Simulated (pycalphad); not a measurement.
Source of the numbers: pycalphad with the COST 507 light-alloy database (1999); pressure 1 atm. These are 1990s assessments: newer ones move some temperatures and phases. Amounts are mole fractions of atoms.

### Question
Give the equilibrium state of Zn-91.1Sn (at.%) at 52 °C.

### Answer
bct (Sn), fraction 0.913, with 99.81 Sn at.%; hcp (Zn), fraction 0.087, with <0.01 Sn at.%.

### Question
Give the equilibrium state of Zn-91.1Sn (at.%) at 202 °C.

### Answer
liquid, fraction 0.731, with 88.0 Sn at.%; bct (Sn), fraction 0.269, with 99.47 Sn at.%.
